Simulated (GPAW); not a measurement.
**Na2TiN2: optical spectrum from first principles**

Aim: the dielectric function of Na2TiN2, and the optical constants that follow from it.

Calculated with GPAW 26.7.0; DFT, RPBE, plane-wave PAW (GPAW data sets), scalar-relativistic, RPA, optical limit.

Most raw output is cut from this account.

## Step 1: Set-up

It takes space group P-3m1 (No. 164, trigonal). The conventional cell has a = 3.137 Å, b = 3.137 Å, c = 8.847 Å, α = 90.00°, β = 90.00°, γ = 120.00°. Ti has 6 N at 2.11 Å nearest. Nearest to Na lie 3 N at 2.36 Å. N has 3 Ti at 2.11 Å and 3 Na at 2.36 Å nearest. Farther neighbours and most contacts between anions are not listed.

## Step 2: Ground state

First the ground state: is it a metal or has it a gap?

This step: DFT, RPBE, plane-wave PAW (GPAW data sets), scalar-relativistic, ground state (GPAW 26.7.0).

Contents of gs.py:

```python
from ase import Atoms
from ase.dft.bandgap import bandgap
from gpaw import GPAW, PW, FermiDirac

atoms = Atoms(['Ti', 'Na', 'Na', 'N', 'N'],
              cell=[[3.136966993017, 0.000000000000, 0.000000000000],
                    [-1.568483496508, 2.716693106786, 0.000000000000],
                    [0.000000000000, 0.000000000000, 8.847372186800]],
              scaled_positions=[[0.000000000000, 0.000000000000, 0.000000000000],
                                [0.333333333333, 0.666666666667, 0.707537000000],
                                [0.666666666667, 0.333333333333, 0.292463000000],
                                [0.333333333333, 0.666666666667, 0.121291000000],
                                [0.666666666667, 0.333333333333, 0.878709000000]],
              pbc=[True, True, True])
atoms.calc = GPAW(mode=PW(500), xc='RPBE', kpts={'size': (8, 8, 3), 'gamma': True},
                  occupations=FermiDirac(0.05), maxiter=150, txt='gs.txt')
print('energy (eV)', atoms.get_potential_energy())
print('Fermi level (eV)', atoms.calc.get_fermi_level())
print('valence electrons', atoms.calc.get_number_of_electrons())
print('gap (eV)', bandgap(atoms.calc, output=None)[0])
print('direct gap (eV)', bandgap(atoms.calc, direct=True, output=None)[0])
atoms.calc.write('gs.gpw')
```

Started as:

```console
OMP_NUM_THREADS=1 python gs.py
```

Elapsed: 36 s, on 1 thread of Arm Neoverse V1, shared host; peak memory 0.18 GiB.

Read-outs, printed or worked out from the files:

```
energy       : -26.22 eV
Fermi energy : 3.863 eV
electrons    : 36
```

There are states at the Fermi level within the smearing, so the occupations stay smeared and the carriers get a Drude term.

## Step 3: Bands for the response

The response needs many more empty bands than the density does.

This step: DFT, RPBE, plane-wave PAW (GPAW data sets), scalar-relativistic, bands at fixed density (GPAW 26.7.0).

Contents of nscf.py:

```python
from ase.dft.bandgap import bandgap
from gpaw import GPAW, FermiDirac

calc = GPAW('gs.gpw').fixed_density(kpts={'size': (12, 12, 6), 'gamma': True}, nbands=51, convergence={'bands': 45},
                                    occupations=FermiDirac(0.05), txt='nscf.txt')
print('gap (eV)', bandgap(calc, output=None)[0])
print('direct gap (eV)', bandgap(calc, direct=True, output=None)[0])
print('top band over the Fermi level (eV)', min(calc.get_eigenvalues(kpt=k)[44] for k in range(len(calc.get_ibz_k_points()))) - calc.get_fermi_level())
calc.write('full.gpw', mode='all')
```

Started as:

```console
OMP_NUM_THREADS=1 python nscf.py
```

Elapsed: 3.9 min, on 1 thread; peak memory 0.38 GiB.

## Step 4: Dielectric function, RPA

Transitions between filled and empty bands, summed over the zone, give the optical response, so mesh, band count and broadening shape it.

The induced potential is part of this response.

This step: DFT, RPBE, plane-wave PAW (GPAW data sets), scalar-relativistic, RPA, optical limit (GPAW 26.7.0).

Contents of df.py:

```python
from gpaw.response.df import DielectricFunction

df = DielectricFunction('full.gpw', frequencies={'type': 'nonlinear', 'domega0': 0.03, 'omega2': 8},
                        ecut=30,
                        eta=0.1,
                        nbands=45,
                        rate=0.1,
                        txt='df.txt')
for direction in ['x', 'z']:
    df.get_dielectric_function(xc='RPA', direction=direction, filename=f'df_{direction}.csv')
```

Started as:

```console
OMP_NUM_THREADS=1 python df.py
```

Wall time 53 s (1 thread); peak memory 0.31 GiB.

Some rows of df_x.csv (energy; Re and Im without local fields; Re and Im with them):

```text
0.000000, 1214.193861, 0.000000, 1213.962944, 0.000000
0.555532, -26.755742, 38.989292, -26.867649, 38.928392
1.143969, -14.957861, 13.847111, -15.044329, 13.827661
1.768324, -1.905919, 2.480974, -2.042821, 2.445100
2.431988, 4.399130, 7.157611, 4.275271, 6.912565
3.138794, -1.302339, 6.613839, -1.130096, 6.667175
3.893091, 1.993008, 6.153579, 2.048303, 6.138095
4.699832, 0.111716, 2.567039, 0.053765, 2.601060
5.564682, 2.156466, 3.856437, 1.914271, 3.842869
6.494155, -1.478939, 5.578675, -1.531013, 5.355387
7.495775, -1.125288, 1.703509, -1.138290, 1.673309
8.578281, -0.279163, 1.254562, -0.293833, 1.230650
9.751884, 0.180662, 0.715566, 0.132293, 0.684387
11.028587, 0.523821, 0.734322, 0.471823, 0.702237
12.422601, 0.847091, 0.976096, 0.742888, 0.856475
13.950874, 0.323268, 1.447474, 0.393343, 1.257045
15.633783, 0.542056, 1.089182, 0.664831, 0.839077
17.496047, 0.410062, 0.588399, 0.510808, 0.592031
19.567954, 0.393218, 0.553781, 0.625161, 0.661457
```

The Im ε has structure finer than the step of the table below, so its rows give means over 1 eV, whole bins alone (the curve runs from 0.305 to 20.4 eV). Peaks (eV: height): E ∥ x 2.7: 9.69, 4.1: 6.83, 6.3: 5.95; E ∥ z 3.2: 4.36, 4.4: 3.85.

Sum at mesh points, not converged in k. Im ε against photon energy; means over each step:

```tsv
photon energy (eV)	E ∥ x	E ∥ z
1	20.7	7.92
2	3.87	2.01
3	6.60	3.62
4	4.90	3.36
5	2.94	3.07
6	4.98	1.40
7	2.89	0.471
8	1.32	0.332
9	0.990	0.376
10	0.609	0.406
11	0.664	0.609
12	0.831	0.545
13	1.09	0.466
14	1.07	0.323
15	0.830	0.342
16	0.915	0.384
17	0.697	0.520
18	0.585	0.538
19	0.621	0.671
```

Values under 1 per cm are given as 1; sum at mesh points, not converged in k. Absorption coefficient against photon energy:

```tsv
photon energy (eV)	E ∥ x (1/cm)	E ∥ z (1/cm)
0.492	3.5e5	2.9e5
1.010	4.7e5	2.9e5
1.486	4.0e5	2.2e5
1.985	1.6e5	1.2e5
2.508	3.7e5	1.7e5
3.018	5.7e5	3.3e5
3.510	3.5e5	3.3e5
3.980	6.5e5	4.2e5
4.516	6.8e5	5.6e5
4.981	4.6e5	6.4e5
5.515	6.0e5	6.8e5
6.021	8.4e5	5.1e5
6.494	1.2e6	6.2e5
6.985	1.2e6	3.5e5
7.496	9.6e5	1.5e5
8.026	8.9e5	1.6e5
8.516	7.5e5	1.3e5
9.023	7.8e5	1.8e5
9.483	5.9e5	1.7e5
10.026	4.6e5	1.9e5
10.519	3.8e5	2.3e5
11.029	4.8e5	3.9e5
11.479	3.3e5	2.7e5
12.023	4.7e5	3.1e5
12.504	5.1e5	3.1e5
13.000	6.9e5	3.6e5
13.512	8.8e5	2.5e5
14.040	9.1e5	2.0e5
14.493	7.6e5	2.2e5
14.960	6.9e5	2.5e5
15.536	7.1e5	2.3e5
16.031	8.3e5	3.0e5
16.541	8.8e5	3.2e5
16.959	7.3e5	3.8e5
17.496	6.5e5	4.1e5
18.049	6.3e5	4.4e5
18.504	6.2e5	4.1e5
18.969	6.8e5	5.6e5
19.447	7.4e5	6.0e5
20.061	8.3e5	7.7e5
```

The reflectivity at normal incidence has structure finer than the step of the table below, so its rows give means over 1 eV, whole bins alone (the curve runs from 0.305 to 20.4 eV). Peaks (eV: height): E ∥ x 3.2: 41.3, 4.2: 37.3, 6.9: 49.3, 14.0: 11.4; E ∥ z 5.4: 34.6, 6.5: 35.8.

Sum at mesh points, not converged in k. Table of reflectivity at normal incidence by photon energy; means over each step:

```tsv
photon energy (eV)	E ∥ x (%)	E ∥ z (%)
1	72.6	64.1
2	32.5	16.0
3	35.7	19.6
4	28.8	19.2
5	19.5	26.4
6	27.9	27.2
7	44.8	18.9
8	34.3	2.46
9	24.9	0.891
10	11.3	0.976
11	4.79	2.05
12	3.95	1.63
13	5.86	1.29
14	8.76	0.644
15	6.33	0.819
16	6.94	1.15
17	7.15	1.71
18	4.67	1.73
19	4.13	2.50
```

Sum at mesh points, not converged in k. Im ε, E ∥ x against photon energy; read off at these points:

```tsv
photon energy (eV)	without local fields	with local fields
1.0	19.2	19.2
2.0	2.43	2.36
2.7	9.97	9.68
3.0	6.88	6.79
4.0	6.59	6.60
5.0	2.32	2.34
6.0	5.12	5.01
6.3	6.06	5.92
7.0	2.43	2.40
8.0	1.25	1.23
9.0	1.00	0.990
10.0	0.634	0.599
11.0	0.766	0.732
12.0	0.894	0.806
13.0	1.36	1.17
14.0	1.32	1.15
15.0	0.909	0.762
16.0	1.09	0.943
17.0	0.653	0.678
18.0	0.581	0.570
19.0	0.554	0.588
20.0	0.472	0.672
```

The loss function −Im 1/ε at q → 0 has structure finer than the step of the table below, so its rows give means over 0.5 eV, whole bins alone (the curve runs from 0.305 to 20.4 eV). Peaks (eV: height): E ∥ x 1.88: 0.463, 3.47: 0.357, 4.70: 0.384, 9.62: 1.53, 11.03: 0.981, 14.13: 0.942, 16.75: 1.11; E ∥ z 1.80: 0.601, 7.10: 2.46.

Sum at mesh points, not converged in k. Table of loss function −Im 1/ε at q → 0 by energy loss; means over each step:

```tsv
energy loss (eV)	E ∥ x	E ∥ z
1.0	0.0299	0.0714
1.5	0.0908	0.314
2.0	0.262	0.370
2.5	0.101	0.176
3.0	0.141	0.198
3.5	0.254	0.269
4.0	0.155	0.258
4.5	0.284	0.281
5.0	0.319	0.302
5.5	0.213	0.409
6.0	0.187	0.723
6.5	0.173	0.959
7.0	0.238	2.06
7.5	0.405	1.05
8.0	0.549	0.764
8.5	0.810	0.335
9.0	0.913	0.365
9.5	1.39	0.324
10.0	1.44	0.271
10.5	0.928	0.282
11.0	0.904	0.428
11.5	0.601	0.375
12.0	0.535	0.374
12.5	0.588	0.404
13.0	0.500	0.409
13.5	0.632	0.319
14.0	0.789	0.237
14.5	0.840	0.217
15.0	0.858	0.217
15.5	0.748	0.200
16.0	0.762	0.210
16.5	0.964	0.211
17.0	1.05	0.251
17.5	0.984	0.267
18.0	0.940	0.268
18.5	0.806	0.243
19.0	0.834	0.280
19.5	0.805	0.311
20.0	0.950	0.357
```

At chosen wavelengths:

```tsv
wavelength (nm)	n x	k x	R (%) x	1/α x	n z	k z	R (%) z	1/α z
1550	2.96	4.841	69.7	25 nm	1.51	3.590	68.5	34 nm
1064	1.53	4.158	74.2	20 nm	0.93	2.456	61.9	34 nm
800	0.92	2.469	62.3	26 nm	0.88	1.396	35.9	46 nm
532	2.52	1.177	26.8	36 nm	1.68	0.704	12.5	60 nm
450	2.25	2.087	39.7	17 nm	1.99	1.071	21.1	33 nm
405	1.80	1.891	36.9	17 nm	1.80	1.083	20.1	30 nm
308	1.97	1.710	32.9	14 nm	1.55	1.052	18.5	23 nm
```

In reflection the computed colour is blue: x = 0.248, y = 0.267, luminous reflectivity 17 %.

## Step 5: Results

In words: At this level (RPBE, RPA) Na2TiN2 is a metal. The mesh is too coarse to trust the carriers' weight, the reflectivity or the colour to better than tens of per cent. In reflection the computed colour is blue: x = 0.248, y = 0.267, luminous reflectivity 17 %. The carriers' damping of 0.1 eV is typed, not computed; it shapes the response at the lowest energies. The curves end at 20 eV, about where the summed bands run out. In this version of GPAW the matrix elements of the optical limit are incomplete, which can lower ε − 1 by up to a tenth where first-row anions or d states rule, and shift it by more in d metals. GPAW's carrier term has the form −ωp²/(ω + i·rate)², which damps like twice the rate and fails at low energy, so the curves leave the lowest energies out. The sum runs over mesh points 0.19 Å⁻¹ apart with no interpolation, so peaks are partly noise of the mesh, and the Drude plasma energy, a sum over the Fermi surface, isn't converged.

[Machine, clock and banner lines and Python warnings are left out of the logs.]

[Logs are printed without paths, hosts, clocks, repeated set-up lines and the standing remarks that a program may print on its own settings, such as how far it seeks lower states.]

[Hosts, paths, dates, database ids (printed as entryN), source tags and the programs' standing remarks are cut or masked in the printed files.]
